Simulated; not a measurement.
# AgH3Pb (model cell, started as cubic perovskite with Pb in the octahedra): following an unstable mode, part 3 of 3

Wanted: the energy along a soft mode of AgH3Pb (model cell, started as cubic perovskite with Pb in the octahedra) and the structure at the end.

DFT PBEsol, scalar-relativistic, plane waves, PAW; PAW set soft_1.

So far, highest frequency on the path or at a solved wavevector (cm⁻¹): step 2 (the dispersion) 1275. Also lowest frequency on the path (cm⁻¹): step 2 -579.

The structure was built from a prototype and need not be the compound's stable phase.

## Step 6: Relaxation from the frozen mode

Starting from the lowest point found, all atoms and the cell are let go, so that strain and other modes of the same symmetry can join in.

The input, input.yaml:

```yaml
crystal:
  lattice:
    - [0.0, -4.1369146806, -4.1369146806]
    - [0.0, -4.1369146806, 4.1369146806]
    - [-8.2738293612, -4.1369146806, 0.0]
  atoms:
    - { symbol: Ag, position: [0.75, 0.75, 0.5] }
    - { symbol: Ag, position: [0.25, 0.25, 0.5] }
    - { symbol: Ag, position: [0.5, 0.5, 0.0] }
    - { symbol: Ag, position: [0.0, 0.0, 0.0] }
    - { symbol: Pb, position: [0.375, 0.875, 0.25] }
    - { symbol: Pb, position: [0.875, 0.375, 0.25] }
    - { symbol: Pb, position: [0.125, 0.625, 0.75] }
    - { symbol: Pb, position: [0.625, 0.125, 0.75] }
    - { symbol: H, position: [0.6975178117, 0.6975178117, 0.25] }
    - { symbol: H, position: [0.0524821883, 0.0524821883, 0.25] }
    - { symbol: H, position: [0.3024821883, 0.3024821883, 0.75] }
    - { symbol: H, position: [0.9475178117, 0.9475178117, 0.75] }
    - { symbol: H, position: [0.5524821883, 0.1975178117, 0.25] }
    - { symbol: H, position: [0.1975178117, 0.5524821883, 0.25] }
    - { symbol: H, position: [0.4475178117, 0.8024821883, 0.75] }
    - { symbol: H, position: [0.8024821883, 0.4475178117, 0.75] }
    - { symbol: H, position: [0.25, 0.75, 0.5] }
    - { symbol: H, position: [0.75, 0.25, 0.5] }
    - { symbol: H, position: [0.0, 0.5, 0.0] }
    - { symbol: H, position: [0.5, 0.0, 0.0] }
kpoints:
  mp_grid: { grid: [6, 6, 6] }
hamiltonian:
  xc: pbesol
  pseudopotentials: { kind: paw, paw: { folder: soft_1 }, xc_functional: pbe }
scf:
  occupations: { method: methfessel_paxton, width: 0.2 }
output:
  forces: true
  stress: true
  eigenvalues: true
relax:
  adjacent_minimum: "off"
  f_tol: 0.002
  max_steps: 120
  cell: { stress_tol: 0.03 }
```

The run is started by

```bash
> dft run input.yaml --threads 4 --pin off --max-ram 16384MiB --backend cpu --events-out ev --progress --plain --runs-dir out
```

Numbers of over 12 decimals in the logs are rounded to 6 here.

What it wrote:

```text
[...]
Crystal: 20 atoms, lattice volume = 283.198 Å³
Basis set: ecut = 420 eV, 5563 PW (Γ), exchange–correlation on 80×80×128 points (8 copies of the dense FFT grid, shifted against one another)
Bands: 92, of which v1, the nominal top of the filled ones, is band 72 counted from 1 (71 counted from 0)
Symmetry: 16 space group operations
[...]
k-points: 30 of 216
[...]
SCF iter   1: F=—  HF=-77294.677692 eV  |F-HF|=—  |Δ(HF+E_count)|=         —  Δρ=4.18e-2  dr2=6.12e0  ethr=3.10e-3  ⟨swp⟩=9.4  Hψ=12783  notcnv=0
[...]
SCF iter  10: F=-77292.324945 eV  HF=-77292.324945 eV  |F-HF|=3.09e-8  |Δ(HF+E_count)|=   4.98e-9  S|Δr|=    0.00e0  Δρ=3.79e-6  dr2=4.06e-8  ethr=6.94e-11  ⟨swp⟩=12.7  Hψ=14027  notcnv=0
SCF 1 converged in 10 iterations: F = -77292.324945 eV  dr2 = 4.06e-8
[...]
relax step   1: F+E_penalty+E_count = -77292.32494485 eV  Δ(F+E_penalty+E_count) = +0.000e0 eV  max|allowed force component| = 4.042e-1 eV/Å  Δτ_max = 0.0000 Å  P = -1.508 GPa  Ω = 283.198 Å³  (10 SCF iters, dr2 threshold 1.00e-7 eV, accepted)
Crystal: 20 atoms, lattice volume = 269.440 Å³
Basis set: ecut = 420 eV, 5331 PW (Γ), exchange–correlation on 80×80×128 points (8 copies of the dense FFT grid, shifted against one another)
[...]
SCF iter   7: F=-77292.955503 eV  HF=-77292.955503 eV  |F-HF|=1.74e-7  |Δ(HF+E_count)|=   6.23e-8  S|Δr|=    0.00e0  Δρ=9.40e-6  dr2=3.25e-7  ethr=1.39e-9  ⟨swp⟩=8.0  Hψ=11880  notcnv=0
SCF 2 converged in 7 iterations: F = -77292.955503 eV  dr2 = 3.25e-7
relax step   2: F+E_penalty+E_count = -77292.95550265 eV  Δ(F+E_penalty+E_count) = -6.306e-1 eV  max|allowed force component| = 2.683e-1 eV/Å  Δτ_max = 0.1960 Å  P = -0.347 GPa  Ω = 269.440 Å³  energy of the carried Pulay correction = +7.181e-3 eV  (7 SCF iters, dr2 threshold 2.00e-6 eV, accepted)
Crystal: 20 atoms, lattice volume = 268.947 Å³
Basis set: ecut = 420 eV, 5275 PW (Γ), exchange–correlation on 80×80×128 points (8 copies of the dense FFT grid, shifted against one another)
[...]
SCF iter   7: F=-77293.119051 eV  HF=-77293.119052 eV  |F-HF|=1.31e-6  |Δ(HF+E_count)|=   1.60e-6  S|Δr|=    0.00e0  Δρ=1.28e-5  dr2=1.81e-6  ethr=1.39e-9  ⟨swp⟩=7.6  Hψ=13621  notcnv=0
SCF 3 converged in 7 iterations: F = -77293.119051 eV  dr2 = 1.81e-6
relax step   3: F+E_penalty+E_count = -77293.11905063 eV  Δ(F+E_penalty+E_count) = -1.635e-1 eV  max|allowed force component| = 2.032e-1 eV/Å  Δτ_max = 0.1913 Å  P = -1.108 GPa  Ω = 268.947 Å³  energy of the carried Pulay correction = +7.444e-3 eV  (7 SCF iters, dr2 threshold 2.00e-6 eV, accepted)
[... from here on, the SCF cycles and remarks between the steps are left out ...]
relax step   4: F+E_penalty+E_count = -77293.15655544 eV  Δ(F+E_penalty+E_count) = -3.750e-2 eV  max|allowed force component| = 8.197e-2 eV/Å  Δτ_max = 0.0276 Å  P = +0.535 GPa  Ω = 260.314 Å³  energy of the carried Pulay correction = +1.214e-2 eV  (7 SCF iters, dr2 threshold 2.00e-6 eV, accepted)
relax step   5: F+E_penalty+E_count = -77293.17971676 eV  Δ(F+E_penalty+E_count) = -2.316e-2 eV  max|allowed force component| = 6.955e-2 eV/Å  Δτ_max = 0.0490 Å  P = +0.167 GPa  Ω = 262.742 Å³  energy of the carried Pulay correction = +1.081e-2 eV  (7 SCF iters, dr2 threshold 8.33e-7 eV, accepted)
relax step   6: F+E_penalty+E_count = -77293.33014003 eV  Δ(F+E_penalty+E_count) = -1.504e-1 eV  max|allowed force component| = 1.492e-1 eV/Å  Δτ_max = 0.1663 Å  P = +0.673 GPa  Ω = 260.881 Å³  energy of the carried Pulay correction = +1.183e-2 eV  (9 SCF iters, dr2 threshold 3.02e-7 eV, accepted)
relax step   7: F+E_penalty+E_count = -77293.52402435 eV  Δ(F+E_penalty+E_count) = -1.939e-1 eV  max|allowed force component| = 7.366e-2 eV/Å  Δτ_max = 0.1949 Å  P = +0.820 GPa  Ω = 262.726 Å³  energy of the carried Pulay correction = +1.082e-2 eV  (8 SCF iters, dr2 threshold 1.39e-6 eV, accepted)
relax step   8: F+E_penalty+E_count = -77293.58530055 eV  Δ(F+E_penalty+E_count) = -6.128e-2 eV  max|allowed force component| = 9.684e-2 eV/Å  Δτ_max = 0.1955 Å  P = -0.324 GPa  Ω = 272.324 Å³  energy of the carried Pulay correction = +5.646e-3 eV  (8 SCF iters, dr2 threshold 2.00e-6 eV, accepted)
relax step   9: F+E_penalty+E_count = -77293.60446718 eV  Δ(F+E_penalty+E_count) = -1.917e-2 eV  max|allowed force component| = 2.654e-2 eV/Å  Δτ_max = 0.0414 Å  P = +0.022 GPa  Ω = 269.558 Å³  energy of the carried Pulay correction = +7.117e-3 eV  (7 SCF iters, dr2 threshold 5.98e-7 eV, accepted)
relax step  10: F+E_penalty+E_count = -77293.60802144 eV  Δ(F+E_penalty+E_count) = -3.554e-3 eV  max|allowed force component| = 2.380e-2 eV/Å  Δτ_max = 0.0147 Å  P = -0.026 GPa  Ω = 269.462 Å³  energy of the carried Pulay correction = +7.169e-3 eV  (6 SCF iters, dr2 threshold 1.99e-7 eV, accepted)
relax step  11: F+E_penalty+E_count = -77293.61389164 eV  Δ(F+E_penalty+E_count) = -5.870e-3 eV  max|allowed force component| = 2.444e-2 eV/Å  Δτ_max = 0.0213 Å  P = +0.122 GPa  Ω = 268.306 Å³  energy of the carried Pulay correction = +7.788e-3 eV  (8 SCF iters, dr2 threshold 9.83e-8 eV, accepted)
relax step  12: F+E_penalty+E_count = -77293.62114491 eV  Δ(F+E_penalty+E_count) = -7.253e-3 eV  max|allowed force component| = 3.312e-2 eV/Å  Δτ_max = 0.0280 Å  P = -0.117 GPa  Ω = 268.880 Å³  energy of the carried Pulay correction = +7.480e-3 eV  (8 SCF iters, dr2 threshold 2.60e-7 eV, accepted)
relax step  13: F+E_penalty+E_count = -77293.62397903 eV  Δ(F+E_penalty+E_count) = -2.834e-3 eV  max|allowed force component| = 6.291e-3 eV/Å  Δτ_max = 0.0233 Å  P = +0.001 GPa  Ω = 269.040 Å³  energy of the carried Pulay correction = +7.394e-3 eV  (7 SCF iters, dr2 threshold 6.86e-8 eV, accepted)
relax step  14: F+E_penalty+E_count = -77293.62397110 eV  Δ(F+E_penalty+E_count) = +7.934e-6 eV  max|allowed force component| = 3.648e-3 eV/Å  Δτ_max = 0.0051 Å  P = +0.004 GPa  Ω = 269.254 Å³  energy of the carried Pulay correction = +7.280e-3 eV  (8 SCF iters, dr2 threshold 2.47e-9 eV, accepted)
relax step  15: F+E_penalty+E_count = -77293.62396534 eV  Δ(F+E_penalty+E_count) = +5.761e-6 eV  max|allowed force component| = 2.408e-4 eV/Å  Δτ_max = 0.0011 Å  P = -0.002 GPa  Ω = 269.284 Å³  energy of the carried Pulay correction = +7.264e-3 eV  (7 SCF iters, dr2 threshold 8.32e-10 eV, accepted)
[...]
SCF iter   7: F=-77293.618730 eV  HF=-77293.618730 eV  |F-HF|=1.46e-11  |Δ(HF+E_count)|=  4.37e-11  S|Δr|=    0.00e0  Δρ=8.39e-8  dr2=5.71e-11  ethr=1.00e-12  ⟨swp⟩=5.6  Hψ=10966  notcnv=0
SCF 16 converged in 7 iterations: F = -77293.618730 eV  dr2 = 5.71e-11
relax step  16: F+E_penalty+E_count = -77293.61872967 eV  Δ(F+E_penalty+E_count) = +5.236e-3 eV  max|allowed force component| = 6.611e-4 eV/Å  Δτ_max = 0.0000 Å  P = -0.013 GPa  Ω = 269.284 Å³  stress off target by 2.47e-2 GPa  SCF on the basis re-selected at this cell (its energy is not comparable with the rows above)  (7 SCF iters)
basis re-selected at this cell: Δ(F+E_penalty+E_count) = +5.236e-3 eV, ΔP = -0.011 GPa vs the last step (what re-selecting the basis moved, of the pressure what is left beyond the Pulay correction that the steps carried, after the strain that the cell walked since its last selection, with what the two solves' SCF thresholds leave and, on support functions, any second-order correction that the steps lacked; it is no m [...]
SCF converged after 7 iterations
[...]
Free energy (F): -77293.618730 eV
[...]
Internal energy: -77293.625957 eV  (E = F + TS)
E sigma→0 (E₀):  -77293.620537 eV
Entropy (-TS):   0.007228 eV (0.361 meV/atom)
Fermi energy:    8.828390 eV
[...]
--- Forces (eV/Å), atoms counted from 1 ---
  atom   1  Ag     0.00000000     0.00000000    -0.00000000
  atom   2  Ag     0.00000000    -0.00000000     0.00000000
  atom   3  Ag     0.00000000     0.00000000     0.00000000
  atom   4  Ag     0.00000000    -0.00000000    -0.00000000
  atom   5  Pb     0.00066105     0.00000000    -0.00000000
  atom   6  Pb     0.00066105     0.00000000     0.00000000
  atom   7  Pb    -0.00066105    -0.00000000    -0.00000000
  atom   8  Pb    -0.00066105    -0.00000000     0.00000000
  atom   9  H      0.00020992     0.00003085    -0.00000000
  atom  10  H      0.00020992    -0.00003085     0.00000000
  atom  11  H     -0.00020992    -0.00003085     0.00000000
  atom  12  H     -0.00020992     0.00003085    -0.00000000
  atom  13  H      0.00020992     0.00000000    -0.00003085
  atom  14  H      0.00020992    -0.00000000     0.00003085
  atom  15  H     -0.00020992    -0.00000000     0.00003085
  atom  16  H     -0.00020992     0.00000000    -0.00003085
  atom  17  H     -0.00000000     0.00000000    -0.00000000
  atom  18  H      0.00000000    -0.00000000     0.00000000
  atom  19  H      0.00000000     0.00000000    -0.00000000
  atom  20  H      0.00000000     0.00000000     0.00000000
  max |Σ_I F_I| component: 3.04e-18 eV/Å
--- Stress (GPa, compression-positive) ---
        0.010731       0.000000       0.000000
        0.000000      -0.024712      -0.000000
        0.000000      -0.000000      -0.024712
  P = ⅓ Tr σ = -0.0129 GPa (-0.129 kbar)
--- Band table (eV; the first three rows and the last of 30) ---
  k-point 0: bands = [... 68 lower, 7.0293, 7.5548, 7.6457, 8.4834, 9.1631, 9.1631, 10.1437, 10.2347, ... 16 higher]
  k-point 1: bands = [... 68 lower, 6.8278, 7.7096, 7.8160, 8.6797, 9.2587, 9.2587, 10.0430, 10.3226, ... 16 higher]
  k-point 2: bands = [... 68 lower, 6.8234, 7.7078, 8.7097, 8.9099, 9.5353, 9.5353, 9.8635, 10.5362, ... 16 higher]
  k-point 29: bands = [... 68 lower, 7.9038, 8.2019, 9.2302, 9.3311, 9.8802, 9.9053, 10.4945, 11.3269, ... 16 higher]
--- Relaxed structure (15 steps of the walk, 15 accepted, 1 SCFs on fresh bases) ---
  F+E_penalty+E_count = -77293.61872967 eV   max|allowed force component| = 6.611e-4 eV/Å   (the final SCF, on the basis selected at the relaxed cell)
  cell:  # Å, volume = 269.2843 Å³
    - [0, -3.986811, -3.986811]
    - [0, -3.986811, 3.986811]
    - [-8.470905, -3.986811, 0]
  atoms:
    - { symbol: Ag, position: [0.750000, 0.750000, 0.5] }
    - { symbol: Ag, position: [0.250000, 0.250000, 0.5] }
    - { symbol: Ag, position: [0.500000, 0.500000, -2.987710823309057e-19] }
    - { symbol: Ag, position: [6.325953508563365e-19, 0, -2.9877108233090575e-19] }
    - { symbol: Pb, position: [0.368910, 0.868910, 0.262179] }
    - { symbol: Pb, position: [0.868910, 0.368910, 0.262179] }
    - { symbol: Pb, position: [0.131090, 0.631090, 0.737821] }
    - { symbol: Pb, position: [0.631090, 0.131090, 0.737821] }
    - { symbol: H, position: [0.698457, 0.698457, 0.320141] }
    - { symbol: H, position: [-0.018598, -0.018598, 0.320141] }
    - { symbol: H, position: [0.301543, 0.301543, 0.679859] }
    - { symbol: H, position: [1.018598, 1.018598, 0.679859] }
    - { symbol: H, position: [0.481402, 0.198457, 0.320141] }
    - { symbol: H, position: [0.198457, 0.481402, 0.320141] }
    - { symbol: H, position: [0.518598, 0.801543, 0.679859] }
    - { symbol: H, position: [0.801543, 0.518598, 0.679859] }
    - { symbol: H, position: [0.25, 0.75, 0.5] }
    - { symbol: H, position: [0.75, 0.25, 0.5] }
    - { symbol: H, position: [0.0, 0.500000, -2.9877108233090575e-19] }
    - { symbol: H, position: [0.500000, 0.0, -2.9877108233090575e-19] }
```

Run time: 4.3 min. Hardware: 4 threads of Arm Neoverse V1, shared host; peak memory 1.2 GiB.

Step by step:

```
step  energy less that of the first step (eV)  largest force component (eV/Å)  pressure (GPa)  volume (Å³)
   1                                   0.0000                          0.4042           -1.51       283.20
   2                                  -0.6306                          0.2683           -0.35       269.44
   3                                  -0.7941                          0.2032           -1.11       268.95
   4                                  -0.8316                          0.0820            0.54       260.31
   5                                  -0.8548                          0.0696            0.17       262.74
   6                                  -1.0052                          0.1492            0.67       260.88
   7                                  -1.1991                          0.0737            0.82       262.73
   8                                  -1.2604                          0.0968           -0.32       272.32
   9                                  -1.2795                          0.0265            0.02       269.56
  10                                  -1.2831                          0.0238           -0.03       269.46
  11                                  -1.2889                          0.0244            0.12       268.31
  12                                  -1.2962                          0.0331           -0.12       268.88
  13                                  -1.2990                          0.0063            0.00       269.04
  14                                  -1.2990                          0.0036            0.00       269.25
  15                                  -1.2990                          0.0002            0.00       269.28
 16*                                  -1.2938                          0.0007           -0.01       269.28
```

Relaxation steps marked * repeat the geometry before them on a plane-wave basis chosen anew for their cell, so energy and pressure can jump there.

The run keeps the 16 symmetry operations that it works with, so distortions that break them were not tested.

```
conventional cell, symmetrised  before   after  change
                         a (Å)   5.850   5.638  -3.6 %
                         b (Å)   5.850   5.638  -3.6 %
                         c (Å)  16.548  16.942  +2.4 %
              volume (Å³/atom)   14.16   13.46  -4.9 %
```

The atoms that moved most (Å, as changes of fractional coordinates times the final cell):

```
atom      dx      dy      dz  length
 H14  -0.594   0.000  -0.287   0.660
  H9  -0.594  -0.287   0.000   0.660
 H13  -0.594   0.000   0.287   0.660
 H12   0.594  -0.287   0.000   0.660
 H10  -0.594   0.287   0.000   0.660
 H11   0.594   0.287   0.000   0.660
 H16   0.594   0.000   0.287   0.660
 H15   0.594   0.000  -0.287   0.660
```

Final coordinates:

```xyz
20
Lattice="0.0000 -3.9868 -3.9868 0.0000 -3.9868 3.9868 -8.4709 -3.9868 0.0000" Properties=species:S:1:pos:R:3 pbc="T T T"
Ag   -4.2355   -7.9736    0.0000
Ag   -4.2355   -3.9868    0.0000
Ag    0.0000   -3.9868    0.0000
Ag    0.0000    0.0000    0.0000
Pb   -2.2209   -5.9802    1.9934
Pb   -2.2209   -5.9802   -1.9934
Pb   -6.2500   -5.9802    1.9934
Pb   -6.2500   -5.9802   -1.9934
H    -2.7119   -6.8456    0.0000
H    -2.7119   -1.1280    0.0000
H    -5.7590   -5.1149    0.0000
H    -5.7590  -10.8324    0.0000
H    -2.7119   -3.9868   -1.1280
H    -2.7119   -3.9868    1.1280
H    -5.7590   -7.9736    1.1280
H    -5.7590   -7.9736   -1.1280
H    -4.2355   -5.9802    1.9934
H    -4.2355   -5.9802   -1.9934
H     0.0000   -1.9934    1.9934
H     0.0000   -1.9934   -1.9934
```

Numbers from this step:

| Property | Result |
| --- | --- |
| pressure | -0.01290 GPa |
| volume per atom | 13.46 Å³ |

The distorted start has space group I4/mcm; the relaxation ends in I4/mcm.

## Step 7: The phases reached

The phases reached along the modes that were followed are set side by side.

Energies are those of the first relaxation, on the mesh of the frozen mode; space group, volume and gap are those of the last relaxation. Phases, by row:

```
                   mode frozen in  space group  energy from parent (meV/atom)  volume (Å³/atom)  gap on mesh (eV)  lowest zone-centre optical mode (cm⁻¹)  largest shift (Å)
                           parent        Pm-3m                              0             14.16                 0                                       –                  –
q = (-0.5, -0.5, -0.5), 579i cm⁻¹       I4/mcm                         -119.7             13.23                 0                                  -777.2              0.953
q = (-0.5, -0.5, -0.5), 579i cm⁻¹         R-3c                         -371.3             14.58                 0                                  -321.1              0.944
q = (-0.5, -0.5, -0.5), 579i cm⁻¹         Imma                         -307.2             13.42                 0                                  -406.1              1.273
q = (0.25, -0.5, -0.5), 562i cm⁻¹       I4/mcm                         -137.6             13.46                 0                                       –               1.05
```

## Step 8: Results

| Property | Result |
| --- | --- |
| unstable mode of the parent | q = (0.25, -0.5, -0.5), 562i cm⁻¹ |
| depth at the lowest point sampled | 72.9 meV/atom |
| largest atomic shift at that point | 0.6 Å |
| space group reached (within 0.01 Å) | I4/mcm |
| energy gained over the parent (first relaxation, on the mesh of the frozen mode) | 138 meV/atom |
| volume per atom, phase reached | 13.5 Å³ |

**Reading.** Along this mode the structure falls into I4/mcm, 138 meV/atom below the parent. At the parent's cell the well is 72.87 meV/atom deep on the steps tried, with its lowest point at a shift of 0.6 Å. That is the last step tried, so the steps alone don't bracket the bottom of the well. Relaxing atoms and cell changes the gain by +64.76 meV/atom against the lowest step (energies at zero smearing). The modes of the phase reached were not computed on this path. Of the 4 patterns followed to their end from this parent, this one ends 234 meV/atom above the lowest, R-3c. Each path keeps the symmetry of its pattern, so a lower phase may lie along a pattern not tried. With no gap, or one that is small against the smearing, the frequencies hang on the k mesh and the smearing, most of all near Kohn anomalies. Spin-orbit coupling is left out, which can matter for the heavy elements here. The PAW files were made for PBE and serve the other functionals too. A phonon run warned that its eigensolver left some bands unconverged in a pass. The starting cell was built on a prototype and not taken from a measurement, so the phase need not exist.

[Logs are printed without paths, hosts, clocks, repeated set-up lines and the standing remarks that a program may print on its own settings, such as how far it seeks lower states.]

[Hosts, paths, dates, database ids (printed as entryN), source tags and the programs' standing remarks are cut or masked in the printed files.]
